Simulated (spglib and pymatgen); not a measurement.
Mn(BMo)₂: a form to analyse

Mn(BMo)2: tetragonal, a = 5.8261 Å, b = 5.8261 Å, c = 3.1520 Å, α = 90.00°, β = 90.00°, γ = 90.00°.

Compute d for (-2 0 3) and (3 3 -2) and their interplanar angle.

d(-2 0 3) = 0.988 Å, d(3 3 -2) = 1.035 Å, angle between normals 143.0°; both lie in the zone [-9 5 -6].

Compute d for (1 -1 0) and (-2 3 -1) and their interplanar angle.

d(1 -1 0) = 4.120 Å, d(-2 3 -1) = 1.438 Å, angle between normals 150.8°; both lie in the zone [111].

Give the spacings of the planes (2 -1 1) and (3 3 -2) and the angle between them.

d(2 -1 1) = 2.008 Å, d(3 3 -2) = 1.035 Å, angle between normals 103.6°; both lie in the zone [-1 7 9].

The structure is the DFT-relaxed one (GGA, GGA+U or r2SCAN) of Materials Project entry mp-1092278. (spglib and pymatgen; tolerance 0.01 Å.)
